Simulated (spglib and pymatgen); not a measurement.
## Ca2NiOsO6: one structure

The cell below is in an arbitrary setting: basis, origin, orientation and order of atoms are not standard.

```xyz
20
Lattice="-5.2595 9.7150 9.2214 -0.0413 -5.2235 2.0602 1.1651 7.1567 2.8637" Properties=species:S:1:pos:R:3 pbc="T T T"
Ca    -0.1127     1.8039     2.1161
Ca    -2.1756     8.2429     8.9462
Ca    -2.7046     4.7197     7.6552
Ca     0.5235     5.4374     3.6888
Ni    -0.8261     6.8402     6.3175
Ni    -4.0590     5.5076    10.5265
O     -4.0332     3.7653     9.3437
O     -1.9595    10.5951     8.6293
O     -0.7089     4.8001     5.8562
O     -0.8241     2.0820     6.3243
O     -2.8869     6.6577     6.2801
O     -2.0344    -0.7818     5.5073
O     -4.1603     9.5570    10.1953
O      0.3073     3.0852     4.0057
O      0.0696    -0.1340     3.4913
O     -0.9433     8.8802     6.7788
O     -3.9164     6.6817     8.7975
O     -4.0848     7.2499    11.7092
Os    -1.4086     3.2618     4.8857
Os    -3.4765     9.0859    11.9583
```

### Question
Find the space group, the conventional cell and the occupied Wyckoff positions.

### Answer
Monoclinic, point group 2/m, Pearson symbol mP20; the primitive cell holds 20 atoms. Sites, in one of the equivalent choices of origin:

Space group P2₁/c (No. 14); a = 5.4078 Å, b = 5.6152 Å, c = 9.3937 Å, α = γ = 90.00°, β = 124.85°

```
atom  site  symmetry       x       y       z
----  ----  --------  ------  ------  ------
Ca      4e         1  0.7339  0.4411  0.2486
Ni      2b        -1  0.5000  0.5000  0.5000
Os      2c        -1  0.0000  0.0000  0.5000
O       4e         1  0.2376  0.2113  0.0513
O       4e         1  0.3399  0.6923  0.0482
O       4e         1  0.1457  0.5305  0.2414
```

Structure: Materials Project mp-22020, relaxed with DFT. (spglib and pymatgen; tolerance 0.01 Å.)
